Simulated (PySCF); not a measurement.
Gas-phase reaction: GaH3.NH3 + C3H6 (cyclic) = Ga(CH3)3.NH3

Computed with PySCF and rigid-rotor harmonic-oscillator thermochemistry at 1 bar. † marks an energy on the PBE0/def2-TZVP geometry and frequencies; other levels use their own. MP2 and CCSD(T) freeze the core. All species are closed-shell singlets. Ga: all electrons, no relativistic terms. Adducts (GaH3.NH3, Ga(CH3)3.NH3) have no counterpoise correction, and HF, PBE, BLYP, B3LYP and PBE0 lack dispersion. GaH3.NH3: computed as isolated molecules; such fragments, hydroxides, amides, oligomers or adducts are transient or little studied in the gas. MP2 isn't extrapolated to the basis-set limit. CCSD(T) isn't extrapolated to the basis-set limit.

CCSD(T)/def2-SVP† gives ΔH°(298 K) = -163 kJ.

Task: What do MP2/def2-SVP†, HF/def2-TZVP†, PBE0/def2-TZVP give?

Result: MP2/def2-SVP†: -171 kJ; HF/def2-TZVP†: -149 kJ; PBE0/def2-TZVP: -172 kJ. For scale, ΔH°(298 K) is -163 kJ at this level, -183 kJ at ωB97M-V/def2-TZVP†, and runs from -205 to -6 kJ over the 18 levels computed.
